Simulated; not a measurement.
Relaxation path of [C4H9Si]+ (intended: bonds 1 C–C, 9 C–H, 3 C–Si) (every atom displaced at random, sigma 0.40 A). Method: PBE0/def2-TZVP, restricted.

```xyz
14

C      2.8168    -0.3866    -0.5308
C      1.9341     0.1473    -0.5478
Si    -0.0732     0.4563    -0.0979
C     -1.8592     2.1440     0.8989
C     -1.7117    -1.4126    -0.8380
H      1.7305    -2.0165    -0.3567
H      3.7328    -0.6639     0.1048
H      1.8608     2.0766     0.0912
H     -2.3995     1.7544    -0.4165
H     -1.0818     1.0787     1.1459
H     -0.0782     2.4764     0.4756
H     -1.6314    -2.5902     0.4721
H     -0.6283    -1.7537    -0.5190
H     -2.6116    -1.3105     0.1181
```
Charge +1, spin multiplicity 1.

Energy above the end point at the optimiser's evaluations (trial steps that it rejected included):

(evaluation, kcal/mol): (1, 635.29); (3, 325.62); (5, 141.80); (7, 29.79); (9, 2.94); (11, 1.11); (13, 0.22); (15, 0.15); (17, 0.14); (19, 0.13); (21, 0.66); (23, 0.11); (25, 0.09); (27, 0.09); (29, 0.06); (32, 0.04); (34, 0.03); (36, 0.02); (38, 0.02); (40, 0.01); (42, 0.01); (44, 0.01); (46, 0.00); (48, 0.00); (50, 0.00); (52, 0.00); (54, 0.00); (56, 0.00); (58, 0.00); (60, 0.00)

Distances along the way (Å):

```
evaluation  C2–H8  C1–H6  Si3–C4
----------  -----  -----  ------
1            2.03   1.97    2.65
12           1.09   1.09    1.82
24           1.09   1.09    1.82
36           1.09   1.09    1.82
48           1.09   1.09    1.82
60           1.09   1.09    1.82
```

Outcome: the intended bonds are there; minimum (C1).
